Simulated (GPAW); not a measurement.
Band structure of Li₂Cu₃Ge (P1, 6 atoms in the cell).

```
CELL_PARAMETERS angstrom
      2.48373     1.43398     3.94919
     -2.48373     1.43398     3.94919
      0.00000    -2.86796     3.94919
ATOMIC_POSITIONS crystal
  Li 0.63396 0.62056 0.63281
  Li 0.37594 0.36832 0.37588
  Cu 0.99487 0.50369 0.00760
  Cu 0.98554 0.01702 0.49361
  Cu 0.52192 0.98895 0.98950
  Ge 0.98777 0.00147 0.00061
```

Computed with LDA (Perdew-Wang 92), GPAW PAW datasets LDA (gpaw-data 1.0.1) (plane waves; GPAW).

Settings: mode = pw; ecut = 800 eV; xc = LDA; kpts = 4 4 4; mesh shift (steps) = 0 0 0; occupations.name = methfessel-paxton; occupations.width = 0.1 eV; occupations.order = 0; nbands = -12; convergence.density = 1e-05 e/electron; symmetry.symmorphic = false; symmetry.tolerance = 0.0005; maxiter = 150; bandpath_npoints = 40.

The starting cell comes from a database of computed structures (which also holds hypothetical and non-ambient phases and stackings), without a prior relaxation at this level. Its atoms were displaced at random from the sites of space group no. 166. Spin polarisation is off.

Levels in eV from the Fermi level, bands 16 to 23:
```tsv
point	16	17	18	19	20	21	22	23
Γ	-2.13	-1.51	-1.14	-1.11	0.75	0.97	3.01	3.02
L	-2.24	-2.16	-1.08	-0.63	-0.18	1.26	1.65	4.92
Z	-2.18	-1.51	-0.71	0.43	0.49	0.67	0.74	5.10
F	-2.28	-2.18	-1.69	-0.63	-0.61	0.10	6.05	6.32
P1	-2.28	-2.24	-2.14	-0.53	0.18	1.75	3.90	4.49
P	-2.28	-2.25	-2.11	-0.52	0.16	1.75	3.90	4.51
```

Bands cross the Fermi level along this path, so the cell is metallic at this level.
